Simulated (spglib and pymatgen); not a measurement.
Space group Pbcm (No. 57); a = 5.7104 Å, b = 7.8709 Å, c = 5.5780 Å, α = 90.00°, β = 90.00°, γ = 90.00°

```json
[
 {"atom": "Ca", "site": "4d", "symmetry": "..m", "x": "0.6367", "y": "0.0997", "z": "0.2500"},
 {"atom": "Al", "site": "4c", "symmetry": "2..", "x": "0.1041", "y": "0.2500", "z": "0.0000"},
 {"atom": "Pd", "site": "4d", "symmetry": "..m", "x": "0.1270", "y": "0.9761", "z": "0.2500"}
]
```

Question: Expand the sites to the full conventional cell.

Answer: 12 atoms, in fractional coordinates:

```csv
atom,x,y,z
Ca,0.3633,0.5997,0.2500
Ca,0.3633,0.9003,0.7500
Ca,0.6367,0.0997,0.2500
Ca,0.6367,0.4003,0.7500
Al,0.1041,0.2500,0.0000
Al,0.1041,0.2500,0.5000
Al,0.8959,0.7500,0.0000
Al,0.8959,0.7500,0.5000
Pd,0.1270,0.5239,0.7500
Pd,0.1270,0.9761,0.2500
Pd,0.8730,0.0239,0.7500
Pd,0.8730,0.4761,0.2500
```

The structure is the DFT-relaxed one (GGA, GGA+U or r2SCAN) of Materials Project entry mp-571039. Analysis: spglib and pymatgen, 0.01 Å.
